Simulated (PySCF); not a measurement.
GeBr₄, SMILES [Br][Ge]([Br])([Br])[Br]. Atoms are numbered in the order given.

```xyz
5

Br    -1.3312     1.3312     1.3312
Ge     0.0000     0.0000     0.0000
Br     1.3312     1.3312    -1.3312
Br     1.3312    -1.3312     1.3312
Br    -1.3312    -1.3312    -1.3312
```
Charge 0, spin multiplicity 1.

The structure is a stationary point at B3LYP-D3(BJ)/def2-SVP. The isomer is the one that the SMILES or the coordinates give; other isomers of the formula were not compared.

The numbers are results of PySCF with TDA-LC-ωPBE/def2-SVPD, not measurements.

Vertical excitations; the highest root listed may be one member of a degenerate set. Isolated molecule, no solvent. State labels are in the subgroup D2.

Computed lowest excited states:
```csv
state,symmetry,energy (eV),λ (nm),f,main pairs
S1,B2,5.16,240,0.000,HOMO−1→LUMO (degenerate set)
S2,B1,5.16,240,0.000,HOMO−2→LUMO (degenerate set)
S3,B3,5.16,240,0.000,HOMO→LUMO (degenerate set)
S4,B1,5.76,215,0.074,HOMO−5→LUMO (degenerate set)
S5,B2,5.76,215,0.074,HOMO−4→LUMO (degenerate set)
S6,B3,5.76,215,0.074,HOMO−3→LUMO (degenerate set)
T1,B1,4.66,266,0,HOMO−2→LUMO (degenerate set)
T2,B2,4.66,266,0,HOMO−1→LUMO (degenerate set)
```
Triplets are in the Tamm–Dancoff approximation.
